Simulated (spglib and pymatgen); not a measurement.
**LaScSb in I4/mmm**

Space group I4/mmm (No. 139); a = b = 4.555 Å, c = 16.745 Å, α = β = γ = 90.00°

```csv
atom,site,symmetry,x,y,z
La,4e,4mm,0.0000,0.0000,0.1747
Sc,4c,mmm.,0.0000,0.5000,0.0000
Sb,4e,4mm,0.0000,0.0000,0.3763
```

Task: Describe the stacking of atomic layers parallel to (110) and the surface mesh of an ideal cut.

Result: Surface mesh 6.442 Å × 8.971 Å, angle 111.0°, area 53.94 Å². The stacking repeats (up to a lateral shift) every 3.221 Å. Layers (atoms within 0.1 Å grouped), per mesh:

```tsv
layer	height (Å)	atoms	gap to next (Å)
1	0.00	Sc2	1.61
2	1.61	La2 Sb2	1.61
```

Coordinates from mp-1076970 of the Materials Project (computed, not measured). (spglib and pymatgen; tolerance 0.01 Å.)
